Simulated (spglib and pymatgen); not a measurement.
```cif
data_Ca4Cd4Pd4
_chemical_formula_sum 'Ca4 Cd4 Pd4'
_space_group_name_H-M_alt 'Pnma'
_space_group_IT_number 62
_space_group_name_Hall '-P 2ac 2n'
_cell_length_a 7.28903
_cell_length_b 4.32872
_cell_length_c 8.53861
_cell_angle_alpha 90.000
_cell_angle_beta 90.000
_cell_angle_gamma 90.000
loop_
_space_group_symop_operation_xyz
  'x, y, z'
  '-x, -y, -z'
  '-x+1/2, -y, z+1/2'
  'x+1/2, y, -z+1/2'
  'x+1/2, -y+1/2, -z+1/2'
  '-x+1/2, y+1/2, z+1/2'
  '-x, y+1/2, -z'
  'x, -y+1/2, z'
loop_
_atom_site_label
_atom_site_type_symbol
_atom_site_symmetry_multiplicity
_atom_site_Wyckoff_symbol
_atom_site_fract_x
_atom_site_fract_y
_atom_site_fract_z
_atom_site_occupancy
Ca1 Ca 4 c 0.03417 0.25000 0.17897 1
Cd1 Cd 4 c 0.14343 0.25000 0.56180 1
Pd1 Pd 4 c 0.23858 0.75000 0.37140 1
```

Question: Do the factor-group analysis of the Γ-point phonons.

Answer: Point group mmm, 12 atoms in the primitive cell, 36 modes. Γ = 6Ag + 3B1g + 6B2g + 3B3g + 3Au + 6B1u + 3B2u + 6B3u. Acoustic: B1u + B2u + B3u. IR active: 5B1u + 2B2u + 5B3u. Raman active: 6Ag + 3B1g + 6B2g + 3B3g. Silent: 3Au. (Labels as in phonopy's character tables, standard setting.)

Structure: Materials Project mp-1103172, relaxed with DFT. Worked out with spglib and pymatgen to 0.01 Å.
